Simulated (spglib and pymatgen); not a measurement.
A powder of GdLuAl₄ is cubic.

Simulated powder pattern, Cu Kα, λ = 1.54184 Å (kinematic, ideal powder, no thermal factors, no anomalous dispersion; the 18 strongest lines at most, above 1 %, up to 2θ = 90°):

| 2θ (°) | I/Imax (%) |
|---|---|
| 19.64 | 64 |
| 32.34 | 100 |
| 38.13 | 98 |
| 39.89 | 4.1 |
| 46.39 | 8.7 |
| 50.84 | 17 |
| 57.69 | 39 |
| 61.55 | 32 |
| 67.70 | 21 |
| 71.26 | 13 |
| 77.04 | 17 |
| 80.44 | 11 |
| 81.57 | 1.5 |
| 86.04 | 2.1 |
| 89.38 | 7.6 |

Problem. What lattice and cell parameters give these lines?

Solution. With 1/d² = (h² + k² + l²)/a², the values of sin²θ stand in the ratios 3 : 8 : 11 : 12 : 16 : 19 : 24 : 27 : 32 : 35 : 40 : 43 : 44 : 48 : 51. Centring F, a = 7.8287 Å, b = 7.8287 Å, c = 7.8287 Å, α = 90.00°, β = 90.00°, γ = 90.00°. Lines: 19.64° (111), 32.34° (220), 38.13° (311), 39.89° (222), 46.39° (400), 50.84° (331), 57.69° (422), 61.55° (511)+(333), 67.70° (440), 71.26° (531), 77.04° (620), 80.44° (533), 81.57° (622), 86.04° (444), 89.38° (551)+(711). The structure behind the pattern has space group F-43m (No. 216); the lines alone need not fix it.

Coordinates from mp-1224606 of the Materials Project (computed, not measured). By spglib and pymatgen, symprec 0.01 Å.
